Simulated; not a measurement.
The molecule SiF, multiplicity 2 (the spin of the measured ground state).

The constants come from a fifth-degree fit in 1/R (seven points, main isotopes). Runs in def2 and cc sets follow the lowest solution found near the PBE0 minimum.

Frozen-core correlation.

Programs: an electronic-structure code. Each number belongs to the level named beside it.

Energies at CCSD/aug-cc-pV(T+d)Z:

```tsv
R (Å)	E (hartree)
1.498247	-388.76066141
1.538522	-388.76603068
1.575575	-388.76855268
1.617462	-388.76917865
1.659348	-388.76793211
1.707679	-388.76469910
1.764065	-388.75911767
```

Q: With a reduced mass of 11.3148 u, find the minimum, the force constant and the constants.

A: A fifth-degree polynomial in 1/R puts the minimum at r_e = 1.6090 Å with force constant 487 N/m. Then ω_e = (1/2πc)√(k/μ) = 854 cm⁻¹ and B_e = h/(8π²cμr_e²) = 0.5755 cm⁻¹; the cubic and quartic terms give α_e = 0.0049 and ω_e x_e = 4.7 cm⁻¹.
